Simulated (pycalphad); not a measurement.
**Effect of V content in Zr-V**

All values are pycalphad results on the COST 507 light-alloy database (1999) (1 atm), not direct measurements. The database dates from 1999; later assessments differ in places, in temperatures and in the compounds included. Phase fractions are per mole of atoms. Diffusion is slow at the low end, where real alloys seldom reach equilibrium.

```
alloy             liquidus (K)  first solid  solidus (K)      phases at 680 K
----------------  ------------  -----------  -----------  -------------------
Zr-22.15V (at.%)          1855          bcc         1510  hcp 0.67, V2ZR 0.33
Zr-44.3V (at.%)           1527          bcc         1510  V2ZR 0.66, hcp 0.34
Zr-66.45V (at.%)           ___          bcc         1510                  ___
Zr-88.6V (at.%)           2046          bcc         1553  bcc 0.66, V2ZR 0.34
```

**Question.** Complete the blanks.

**Answer.** 
- Zr-66.45V (at.%), liquidus (K): 1807
- Zr-66.45V (at.%), phases at 680 K: V2ZR 1.00, hcp under 0.01

Database names, with the compositions (at.%) that they take in these runs: V2ZR: V 67 Zr 33.
